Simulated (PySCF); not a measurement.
Gas-phase reaction: 2 SnH2 + 4 C3H7 (n-propyl) = 2 Sn(CH3)4 + C4H8 (isobutene)

Computed with PySCF (xtb for GFN2) and rigid-rotor harmonic-oscillator thermochemistry at 1 bar. † marks an energy on the PBE0/def2-TZVP geometry and frequencies; other levels use their own. MP2 and CCSD(T) freeze the core. Open shells (unrestricted): C3H7 (n-propyl) (multiplicity 2); the rest are closed-shell singlets. GFN2 has no spin-polarisation term. B3LYP is the form with VWN-RPA correlation. Sn: scalar-relativistic def2 core potential, no spin-orbit coupling. SnH2: computed as isolated molecules; such fragments, hydroxides, amides, oligomers or adducts are transient or little studied in the gas. MP2 isn't extrapolated to the basis-set limit. CCSD(T) isn't extrapolated to the basis-set limit. Warning, point group unlike the PBE0 one: C3H7 (n-propyl) (GFN2-xTB).

```json
[
 {"level": "B3LYP/def2-TZVP†", "ΔH°(298 K), kJ": "(withheld)"},
 {"level": "BLYP/def2-TZVP†", "ΔH°(298 K), kJ": "-779"},
 {"level": "CCSD(T)/def2-SVP†", "ΔH°(298 K), kJ": "-812"},
 {"level": "GFN2-xTB", "ΔH°(298 K), kJ": "(withheld)"},
 {"level": "M06-2X/def2-TZVP†", "ΔH°(298 K), kJ": "-938"},
 {"level": "MP2/def2-TZVPP†", "ΔH°(298 K), kJ": "-1016"},
 {"level": "PBE/def2-SVP", "ΔH°(298 K), kJ": "(withheld)"},
 {"level": "PBE/def2-TZVP†", "ΔH°(298 K), kJ": "(withheld)"},
 {"level": "PBE0/def2-SVP†", "ΔH°(298 K), kJ": "-803"},
 {"level": "LDA/def2-TZVP†", "ΔH°(298 K), kJ": "-1004"},
 {"level": "ωB97M-V/def2-TZVP†", "ΔH°(298 K), kJ": "-916"}
]
```

**Question.** Fill in the missing entries.

**Answer.** 
- B3LYP/def2-TZVP†, ΔH°(298 K), kJ: -798
- GFN2-xTB, ΔH°(298 K), kJ: -426
- PBE/def2-SVP, ΔH°(298 K), kJ: -811
- PBE/def2-TZVP†, ΔH°(298 K), kJ: -858
